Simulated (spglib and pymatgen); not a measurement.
## DyRhO₃ in Pnma

Space group Pnma (No. 62); a = 5.756 Å, b = 7.573 Å, c = 5.218 Å, α = 90.00°, β = 90.00°, γ = 90.00°

```tsv
atom	site	symmetry	x	y	z
Dy	4c	.m.	0.4161	0.2500	0.0298
Rh	4a	-1	0.0000	0.0000	0.0000
O	8d	1	0.1899	0.0613	0.3239
O	4c	.m.	0.0510	0.2500	0.8672
```

**Question.** List all atoms of the conventional cell.

**Answer.** 20 atoms, in fractional coordinates:

| atom | x | y | z |
|---|---|---|---|
| Dy | 0.0839 | 0.7500 | 0.5298 |
| Dy | 0.4161 | 0.2500 | 0.0298 |
| Dy | 0.5839 | 0.7500 | 0.9702 |
| Dy | 0.9161 | 0.2500 | 0.4702 |
| Rh | 0.0000 | 0.0000 | 0.0000 |
| Rh | 0.0000 | 0.5000 | 0.0000 |
| Rh | 0.5000 | 0.0000 | 0.5000 |
| Rh | 0.5000 | 0.5000 | 0.5000 |
| O | 0.1899 | 0.0613 | 0.3239 |
| O | 0.1899 | 0.4387 | 0.3239 |
| O | 0.3101 | 0.5613 | 0.8239 |
| O | 0.3101 | 0.9387 | 0.8239 |
| O | 0.6899 | 0.0613 | 0.1761 |
| O | 0.6899 | 0.4387 | 0.1761 |
| O | 0.8101 | 0.5613 | 0.6761 |
| O | 0.8101 | 0.9387 | 0.6761 |
| O | 0.0510 | 0.2500 | 0.8672 |
| O | 0.4490 | 0.7500 | 0.3672 |
| O | 0.5510 | 0.2500 | 0.6328 |
| O | 0.9490 | 0.7500 | 0.1328 |

Structure: Materials Project mp-1212884, relaxed with DFT. Analysis: spglib and pymatgen, 0.01 Å.
